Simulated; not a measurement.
NaH, SMILES [NaH].

The structure is a stationary point at B3LYP-D3(BJ)/def2-TZVPD.

Two levels are set side by side: PBE/def2-TZVPD and CAM-B3LYP/def2-TZVPD. Energy differences of separate SCF runs at the same geometry; the states with an electron removed or added have multiplicity 2 and 2. Differences are taken from unrounded values.

```json
[
 {"quantity": "vertical ionisation energy (eV)", "PBE": "7.38"},
 {"quantity": "vertical electron affinity (eV)", "PBE": "0.34"},
 {"quantity": "vertical singlet–triplet gap (eV)", "PBE": "2.61"}
]
```

Task: These are the PBE values. What does CAM-B3LYP give? (The exact figures need the calculation; the answer reports its results.)

Result: 
```tsv
quantity	CAM-B3LYP	PBE minus CAM-B3LYP
vertical ionisation energy (eV)	7.52	-0.14
vertical electron affinity (eV)	0.31	0.02
vertical singlet–triplet gap (eV)	2.77	-0.16
```
